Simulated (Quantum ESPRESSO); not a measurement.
Quantum ESPRESSO 7.5, DFT, PBE, plane waves, SSSP 1.1.2 efficiency PBE: zinc-blende InP with a vacancy, atoms displaced (P8In7), unrelaxed at the host's lattice constant, 15 atoms. Basis and mesh were picked for this test and aren't claimed converged.

```yaml
cell: 8.30, 8.30, 8.30 Å; 60, 60, 60°
distance_to_the_nearest_atom: 2.15 to 2.53 Å
task: scf
k mesh: 2×2×2
ecutwfc: 45 Ry
ecutrho: 360 Ry
occupations: smearing
smearing: gaussian
degauss: 0.005 Ry
conv_thr: 1.5e-08 Ry
tprnfor: true
tstress: false
k-point pools (-nk): 8
diagonalization: david (default)
k-points computed: 8
bands: 79
electrons: 131
G-vectors of the density: 314603
FFT grid: 96×96×96
```

Settings of this run: mixing_mode = TF, mixing_beta = 0.1, mixing_ndim = 8; 8 ranks.

```tsv
SCF iteration	band solver's avg # of iterations (first pass)	estimated scf accuracy (Ry)
1	4.1	0.73377163
2	1.0	0.61820141
3	2.0	0.05386607
4	10.2	0.03764942
5	2.0	0.01181189
6	6.8	0.02016827
7	2.0	0.00147230
8	6.6	0.00207432
9	1.0	0.00099089
10	1.0	0.00091589
11	2.0	0.00017941
12	2.0	0.00005045
13	1.8	0.00004636
14	2.4	0.00000409
15	4.0	0.00000340
16	2.0	0.00000379
17	2.0	0.00000130
18	1.0	0.00000105
19	3.0	0.00000168
20	1.0	0.00000091
21	2.0	0.00000021
22	2.0	0.00000021
23	1.8	0.00000004
24	3.5	0.00000003
25	2.0	0.00000003
26	2.0	0.00000002
27	2.0	6.3E-09
```

It converged after 27 SCF iterations.

**Question.** The cycle is slow. Which setting should be changed?

**Answer.** One answer among several that fit: mixing_beta = 0.7 (12 SCF iterations) or mixing_beta = 1 (12 SCF iterations) or mixing_beta = 0.4 (14 SCF iterations), all else kept. The other changes of this size gave: mixing_mode = plain (17); mixing_beta = 0.2 (20); mixing_mode = local-TF (22). The first change moves the result by: energy under 0.001 meV/atom, forces (largest component) 1.4 meV/Å. Counts are of single runs.
